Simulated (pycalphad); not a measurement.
Computed with pycalphad from the COST 507 light-alloy database (1999), at 1 atm. These are 1990s assessments: newer ones move some temperatures and phases. Amounts are mole fractions of atoms.

Question: Give the equilibrium state of Y-5.493Cu (wt.%) at 1002 °C.

Answer: HCP_A3, fraction 0.759, with <0.01 Cu wt.%; LIQUID, fraction 0.241, with 24.5 Cu wt.%.

Question: Give the equilibrium state of Y-5.493Cu (wt.%) at 552 °C.

Answer: 
```
T = 825.00 K, P = 101325 Pa, N = 1 mol of atoms
G = -47607 J/mol, H = 11479 J/mol, S = 71.62 J/(mol K)  (SER reference)
chemical potentials (J/mol): Y -45250, Cu -76596
phase             fraction       x(Y)      x(Cu)
HCP_A3              0.8496     1.0000   1.46e-07
CUY                 0.1504     0.5000     0.5000
```

Database names, with the compositions (at.%) that they take in these runs: CUY: Y 50 Cu 50. HCP_A3 is hcp.
